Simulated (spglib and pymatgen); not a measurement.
LuTlTe2 in R-3m

Space group R-3m, hexagonal axes (No. 166); a = 4.3750 Å, b = 4.3750 Å, c = 24.3981 Å, α = 90.00°, β = 90.00°, γ = 120.00°

| atom | site | symmetry | x | y | z |
|---|---|---|---|---|---|
| Lu | 3b | -3m | 0.0000 | 0.0000 | 0.5000 |
| Tl | 3a | -3m | 0.0000 | 0.0000 | 0.0000 |
| Te | 6c | 3m | 0.0000 | 0.0000 | 0.2360 |

Question: Expand the sites to the full conventional cell.

Answer: 12 atoms, in fractional coordinates:

| atom | x | y | z |
|---|---|---|---|
| Lu | 0.0000 | 0.0000 | 0.5000 |
| Lu | 0.3333 | 0.6667 | 0.1667 |
| Lu | 0.6667 | 0.3333 | 0.8333 |
| Tl | 0.0000 | 0.0000 | 0.0000 |
| Tl | 0.3333 | 0.6667 | 0.6667 |
| Tl | 0.6667 | 0.3333 | 0.3333 |
| Te | 0.0000 | 0.0000 | 0.2360 |
| Te | 0.0000 | 0.0000 | 0.7640 |
| Te | 0.3333 | 0.6667 | 0.4307 |
| Te | 0.3333 | 0.6667 | 0.9027 |
| Te | 0.6667 | 0.3333 | 0.0973 |
| Te | 0.6667 | 0.3333 | 0.5693 |

Structure: Materials Project mp-1017508, relaxed with DFT. (spglib and pymatgen; tolerance 0.01 Å.)
